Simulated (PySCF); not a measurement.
Gas-phase reaction: 2 GeCl2 + 3 H2 ⇌ 2 GeH3 + 4 Cl

Energies from PySCF (xtb for GFN2), thermal terms from the rigid-rotor harmonic-oscillator model, ideal gas at 1 bar. † marks an energy on the PBE0/def2-TZVP geometry and frequencies; other levels use their own. 6-31G* has spherical d functions here. Open shells (unrestricted): GeH3 (multiplicity 2), Cl (multiplicity 2); the rest are closed-shell singlets. GFN2 has no spin-polarisation term. Spin-orbit splitting is ignored; it lowers the true energy and changes the entropy of Cl. B3LYP is the form with VWN-RPA correlation. Ge: all electrons, no relativistic terms. GeH3: computed as isolated molecules; such fragments, hydroxides, amides, oligomers or adducts are transient or little studied in the gas.

```csv
level,"ΔH°(298 K), kJ"
B3LYP/6-31G*,1216
GFN2-xTB,(withheld)
M06-2X/def2-TZVP†,(withheld)
PBE/def2-TZVP†,1307
PBE0/def2-QZVP†,(withheld)
r2SCAN/def2-TZVP†,1252
```

Task: Some entries are withheld; supply them.

Result: 
- GFN2-xTB, ΔH°(298 K), kJ: 1515
- M06-2X/def2-TZVP†, ΔH°(298 K), kJ: 1276
- PBE0/def2-QZVP†, ΔH°(298 K), kJ: 1232
